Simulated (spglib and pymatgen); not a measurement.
Space group I-4 (No. 82); a = b = 5.6541 Å, c = 11.1693 Å, α = β = γ = 90.00°

```csv
atom,site,symmetry,x,y,z
Al,2b,-4..,0.0000,0.0000,0.5000
Ga,2c,-4..,0.0000,0.5000,0.2500
Cu,2d,-4..,0.5000,0.0000,0.2500
Cu,2a,-4..,0.0000,0.0000,0.0000
Se,8g,1,0.2524,0.2473,0.3763
```

Task: What layers does a cut along (110) meet, and what is the surface unit cell?

Result: Surface mesh 6.868 Å × 6.868 Å, angle 108.8°, area 44.66 Å². The stacking repeats (up to a lateral shift) every 3.998 Å. Layers (atoms within 0.1 Å grouped), per mesh:

```json
[
 {"layer": "1", "height (Å)": "0.00", "atoms": "Se2 Cu Ga", "gap to next (Å)": "2.00"},
 {"layer": "2", "height (Å)": "2.00", "atoms": "Se2 Al Cu", "gap to next (Å)": "2.00"}
]
```

The structure is the DFT-relaxed one (GGA, GGA+U or r2SCAN) of Materials Project entry mp-1228950. Worked out with spglib and pymatgen to 0.01 Å.
